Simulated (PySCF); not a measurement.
SnHF2Br, SMILES [F][SnH]([F])[Br]. Atoms are numbered in the order given.

```xyz
5

Sn    -0.6915     0.2689     0.0000
F     -1.4254    -0.6728     1.5172
F     -1.4254    -0.6728    -1.5172
Br     1.7558    -0.0921     0.0000
H     -1.2215     1.8877     0.0000
```

Geometry optimised at B3LYP-D3(BJ)/def2-SVP. The structure was generated by enumeration; whether it is a known compound was not checked. The def2 effective core potentials stand for the cores of Sn; spin–orbit coupling is left out.

Calculation: PySCF 2.14.0 with TDDFT-CAM-B3LYP/def2-SVPD.

Vertical excitations.  State labels are in the subgroup Cs.

Problem. List the lowest excited states. (Estimate from the structure and the level; the computed values follow.)

Solution. 
| state | symmetry | energy (eV) | λ (nm) | f | main pairs |
|---|---|---|---|---|---|
| S1 | A' | 5.28 | 235 | 0.016 | HOMO→LUMO 96 % |
| S2 | A" | 5.28 | 235 | 0.010 | HOMO−1→LUMO 97 % |
| S3 | A' | 7.00 | 177 | 0.189 | HOMO−2→LUMO 74 %, HOMO−1→LUMO+1 14 % |
| S4 | A" | 7.33 | 169 | 0.001 | HOMO→LUMO+1 96 % |
| S5 | A" | 7.47 | 166 | 0.014 | HOMO−4→LUMO 82 % |
| S6 | A' | 7.52 | 165 | 0.031 | HOMO−1→LUMO+1 56 %, HOMO−3→LUMO 18 %, HOMO→LUMO+2 13 % |
| S7 | A" | 7.53 | 165 | 0.000 | HOMO−5→LUMO 78 % |
| S8 | A' | 7.62 | 163 | 0.058 | HOMO−3→LUMO 61 %, HOMO→LUMO+2 13 % |
| S9 | A" | 7.82 | 159 | 0.001 | HOMO−1→LUMO+2 88 % |
| S10 | A' | 7.95 | 156 | 0.045 | HOMO→LUMO+2 41 %, HOMO−6→LUMO 37 %, HOMO−2→LUMO+2 8 % |
| T1 | A' | 4.77 | 260 | 0 | HOMO→LUMO 95 % |
| T2 | A" | 4.82 | 257 | 0 | HOMO−1→LUMO 95 % |
| T3 | A' | 5.59 | 222 | 0 | HOMO−2→LUMO 93 % |
| T4 | A' | 6.66 | 186 | 0 | HOMO−3→LUMO 79 % |
Triplets are in the Tamm–Dancoff approximation, which puts them higher than full response would, so one can lie above its singlet here.
